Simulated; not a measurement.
# Stack of H-SiSi-Cl chair under HfGe2As4, shifted by a third of the diagonal in a perpendicular field, part 2 of 2

What dipole does a perpendicular field induce in the stack of H-SiSi-Cl chair under HfGe2As4, shifted by a third of the diagonal? A positive field points along +c.

Plane-wave DFT, PBE-D3(BJ), built-in PAW (the session's first sound run).

So far. Step 8 (Atoms held, field -0.25 V/Å): The dipole is -0.265 e·Å, -0.327 e·Å from its value without field. Step 9 (Response, atoms held): The induced dipole is that of a conductor 18.53 Å thick.

## Step 10: With spin-orbit coupling, k-mesh 12×12×1

This step: plane-wave DFT, PBE, fully relativistic PAW with spin-orbit coupling.

Heavy atoms split their bands by spin-orbit coupling, so this run uses fully relativistic files and two-component states.

input.yaml

```yaml
crystal:
  lattice:
    - [3.8324745628, 0.0, 0.0]
    - [-1.9162372814, 3.3190203307, 0.0]
    - [0.0, 0.0, 35.4115205588]
  atoms:
    - { symbol: Cl, position: [0.6666666667, 0.3333333333, 0.2541545762] }
    - { symbol: Si, position: [0.6666666667, 0.3333333333, 0.3125793851] }
    - { symbol: Si, position: [0.3333333333, 0.6666666667, 0.3338315607] }
    - { symbol: H, position: [0.3333333333, 0.6666666667, 0.3763050961] }
    - { symbol: As, position: [0.3333333333, 0.6666666667, 0.4596071301] }
    - { symbol: Ge, position: [0.6666666667, 0.3333333333, 0.4912360157] }
    - { symbol: As, position: [0.6666666667, 0.3333333333, 0.5596834761] }
    - { symbol: Hf, position: [0.3333333333, 0.6666666667, 0.602715994] }
    - { symbol: As, position: [0.6666666667, 0.3333333333, 0.6457083013] }
    - { symbol: Ge, position: [0.6666666667, 0.3333333333, 0.7142064775] }
    - { symbol: As, position: [0.3333333333, 0.6666666667, 0.7458454238] }
kpoints:
  mp_grid: { grid: [12, 12, 1] }
  band_path:
    path: [[0, 0, 0], [0.5, 0, 0], [0.33333333, 0.33333333, 0], [0, 0, 0]]
    npoints: 16
hamiltonian:
  xc: pbe
  pseudopotentials: { kind: paw_fr }
magnetization:
  noncollinear: true
  spin_orbit: true
scf:
  occupations: { method: fermi_dirac, width: 0.05 }
  convergence: { dr2_threshold: 1.0e-09 }
efield:
  axis: 3
  dipole_correction: true
  ramp_position: 0.97
  ramp_width: 0.06
  amplitude: 0
output:
  write_potential: true
  write_density: true
  volumetric_format: npy
```

On the command line:

```bash
dft run input.yaml --threads 4 --pin off --max-ram 12288MiB --backend cpu --events-out ev --progress --plain --runs-dir out
```

The job ended after 4.9 min (4 threads of Intel Xeon Platinum 8375C at 2.90GHz (Ice Lake), shared host; peak memory 6.1 GiB).

Numbers from this step:

| Quantity | Value |
| --- | --- |
| energy at zero smearing | -46124.8636 eV |
| work function, upper face | 4.962 eV |
| work function, lower face | 5.852 eV |
| dipole along the normal | 0.06260 e·Å |
| step between the vacuum levels | -0.8906 eV |

Electronic bands along the path, in eV, zero at the Fermi level:

```csv
point,band 127,band 128,band 129,band 130,band 131,band 132,band 133,band 134
Γ,-0.02,-0.02,0.14,0.14,0.60,0.60,1.02,1.02
halfway,-0.78,-0.78,-0.72,-0.72,0.55,0.55,1.64,1.66
M,-1.22,-1.22,-0.40,-0.40,-0.05,-0.05,1.25,1.25
halfway,-1.42,-1.33,-0.89,-0.79,0.54,0.64,1.59,1.75
K,-1.49,-1.44,-0.70,-0.59,1.27,1.33,1.34,1.55
halfway,-0.95,-0.92,-0.89,-0.73,0.58,0.67,2.10,2.22
Γ,-0.02,-0.02,0.14,0.14,0.60,0.60,1.02,1.02
```

The work function of the upper face is 4.96 eV.

## Step 11: With spin-orbit coupling, k-mesh 12×12×1, field 0.3 V/Å

The same in a field along the normal.

Changes to input.yaml since step 10:

```diff
@@ -19,5 +19,3 @@
   mp_grid: { grid: [12, 12, 1] }
-  band_path:
-    path: [[0, 0, 0], [0.5, 0, 0], [0.33333333, 0.33333333, 0], [0, 0, 0]]
-    npoints: 16
+  band_path: { path: [[0, 0, 0], [0.12, 0, 0]], npoints: 24 }
 hamiltonian:
@@ -34,5 +32,5 @@
   dipole_correction: true
-  ramp_position: 0.97
-  ramp_width: 0.06
-  amplitude: 0
+  ramp_position: 0.9666
+  ramp_width: 0.0715
+  amplitude: 0.3
 output:
```

The job ended after 4.3 min (4 threads; peak memory 6.1 GiB; 17 min of CPU time).

This step gave:

```yaml
energy_at_zero_smearing: -46124.9409 eV
dipole_along_the_normal: 0.4428 e·Å
```

The dipole is 0.443 e·Å.

## Step 12: Spin splitting near the zone centre

This step: plane-wave DFT, PBE, fully relativistic PAW with spin-orbit coupling; spin splitting near the zone centre.

Levels that meet at the zone centre are followed outwards; a split that grows in proportion to k gives the Rashba parameter as ΔE/2k.

This step gave:

```
largest split over 2k that stays linear in k : 0.1250 eV Å
```

Groups of levels that meet at the zone centre and whose split, tested at two k, grows in proportion to k or stays under 1 meV; groups that fail this test are left out. Spin splitting, by row:

```
level at the first point (eV from the Fermi level)  states  split at k = 0.028 1/A (eV)  split over 2k (eV Å)
                                            -1.552       2                      4.00e-4                     0
                                            -1.528       2                            0                     0
                                           -0.9681       2                       0.0062                0.1092
                                           -0.3177       2                      1.00e-4                     0
                                           -0.2774       2                      1.00e-4                     0
                                            0.1517       2                            0                     0
                                            0.6204       2                       0.0041               0.07219
                                             1.047       2                       0.0071                 0.125
                                             1.613       2                       0.0013               0.02289
                                               1.7       2                      5.00e-4                     0
```

## Step 13: Varying the input

This step: plane-wave DFT, PBE-D3(BJ), built-in PAW.

An input spoilt on purpose, to show how the run answers: it repeats the earlier run at 0.03 V/Å with efield.axis from 3 to 0, and scf.max_iter set to 80.

input.yaml, the sections that differ from step 11:

```yaml
kpoints:
  mp_grid: { grid: [18, 18, 1] }
  band_path:
    path: [[0, 0, 0], [0.5, 0, 0], [0.33333333, 0.33333333, 0], [0, 0, 0]]
    npoints: 16
hamiltonian:
  xc: pbe
  dispersion: d3bj
scf:
  occupations: { method: fermi_dirac, width: 0.05 }
  convergence: { dr2_threshold: 1.0e-10 }
  max_iter: 80
efield:
  axis: 0
  dipole_correction: true
  ramp_position: 0.97
  ramp_width: 0.06
  amplitude: 0.03
# crystal, output: as in step 11
# magnetization: removed
```

Elapsed: 0.02 s, on 4 threads; peak memory 0.038 GiB.

The run ended with an error.

The program's message: “Error: invalid value for `efield.axis`: must be in [1, 3]; got 0”

The fault put into the input: an axis of 0, outside the range 1 to 3.

## Step 14: A changed input: scf.n_extra_bands = 1

Another changed input: it repeats the earlier run at 0.03 V/Å with scf.n_extra_bands to 1.

Changes to input.yaml since step 13:

```diff
@@ -28,5 +28,5 @@
   convergence: { dr2_threshold: 1.0e-10 }
-  max_iter: 80
+  n_extra_bands: 1
 efield:
-  axis: 0
+  axis: 3
   dipole_correction: true
```

It took 49 s on 4 threads; peak memory 1.9 GiB.

This step gave:

```yaml
energy_at_zero_smearing: -46108.3259 eV
dipole_along_the_normal: 0.1018 e·Å
```

Electronic bands along the path, in eV, zero at the Fermi level:

```csv
point,band 62,band 63,band 64,band 65,band 66
Γ,-0.04,-0.04,0.04,0.04,0.60
halfway,-0.87,-0.85,-0.78,-0.73,0.55
M,-1.41,-1.27,-1.21,-0.36,-0.06
halfway,-1.82,-1.72,-1.36,-0.83,0.60
K,-2.50,-2.17,-1.45,-0.62,1.36
halfway,-1.38,-1.03,-0.94,-0.82,0.63
Γ,-0.04,-0.04,0.04,0.04,0.60
```

```csv
quantity,this run,earlier run,difference
dipole along the normal (e·Å),0.1018,0.1018,-1.0e-6
```

The dipole moves by under 0.5 % or 5e-5 e·Å.

Of the bands kept, 3 cross the Fermi level on this path.

## Step 15: Results

```yaml
gap_without_field: none
work_function_upper_face: 4.98 eV
step_between_the_vacuum_levels: -0.893 eV
equivalent_conductor_thickness_atoms_held: 18.5 Å
largest_split_over_2k_that_stays_linear_in_k_at_0p3_v_a: 0.125 eV Å
```

In words: The induced dipole equals that of a perfect conductor 18.53 Å thick, while the outer atoms lie 17.41 Å apart. The two faces differ: the vacuum level above lies 0.89 eV lower than the one below. There is no gap over 0.03 eV, with or without the field. The main runs have no spin polarisation; a magnetic state could lie lower and would change these results. The field series itself is without spin-orbit coupling. The outer anions sit over the metal atoms, one of several polytypes of such layers and not the lowest for every compound.

[Logs are printed without paths, hosts, clocks, repeated set-up lines and the standing remarks that a program may print on its own settings, such as how far it seeks lower states.]

[Hosts, paths, dates, database ids (printed as entryN), source tags and the programs' standing remarks are cut or masked in the printed files.]

[Maps of the electrostatic potential energy from the program leave out the sawtooth potential of an applied field or a dipole correction, so their vacuum need not be flat; planar profiles and work functions include it.]
